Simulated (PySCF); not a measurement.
Gas-phase reaction: 3 Cd(CH₃)₂ → 3 Cd + 6 H₂ + C₆H₆

Method: PySCF energies plus ideal-gas RRHO corrections (1 bar). † marks an energy on the PBE0/def2-TZVP geometry and frequencies; other levels use their own. MP2 freezes the core. All species are closed-shell singlets. Cd: scalar-relativistic def2 core potential, no spin-orbit coupling. Methyl groups turn as free rotors in Cd(CH₃)₂. MP2 isn't extrapolated to the basis-set limit; its ΔH°(298 K) is 106.0 kJ in def2-SVP and 104.5 kJ in def2-TZVPP. The harmonic model lacks anharmonicity and excited electronic states, which grow with temperature; levels with a mode under 35 cm⁻¹ are left out.

```csv
level,"ΔE electronic, kJ","ΔH°(298 K), kJ","ΔS°(298 K), J/K","ΔG°(1200 K), kJ"
M06-2X/def2-TZVP†,133,36,648,-776
MP2/def2-TZVPP†,202,105,648,-707
PBE/def2-SVP,188,95,647,-714
PBE0/def2-SVP†,241,143,648,-668
ωB97M-V/def2-TZVP†,240,142,648,-669
```
ΔH° is lowest at M06-2X/def2-TZVP† and highest at PBE0/def2-SVP†. No reference value is set beside these.
